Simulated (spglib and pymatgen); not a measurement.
# SmAsRuO in P4/nmm

Space group P4/nmm, origin choice 1 (No. 129); a = b = 4.1185 Å, c = 8.1548 Å, α = β = γ = 90.00°

| atom | site | symmetry | x | y | z |
|---|---|---|---|---|---|
| Sm | 2c | 4mm | 0.5000 | 0.0000 | 0.3655 |
| As | 2c | 4mm | 0.0000 | 0.5000 | 0.1607 |
| Ru | 2a | -4m2 | 0.0000 | 0.0000 | 0.0000 |
| O | 2b | -4m2 | 0.5000 | 0.5000 | 0.5000 |

Problem. Describe the stacking of atomic layers parallel to (110) and the surface mesh of an ideal cut.

Solution. Surface mesh 5.824 Å × 8.155 Å, angle 90.0°, area 47.50 Å². The stacking repeats (up to a lateral shift) every 2.912 Å. Layers (atoms within 0.1 Å grouped), per mesh:

| layer | height (Å) | atoms | gap to next (Å) |
|---|---|---|---|
| 1 | 0.00 | As2 Sm2 | 1.46 |
| 2 | 1.46 | O2 Ru2 | 1.46 |

Structure: Materials Project mp-1079308, relaxed with DFT. (spglib and pymatgen; tolerance 0.01 Å.)
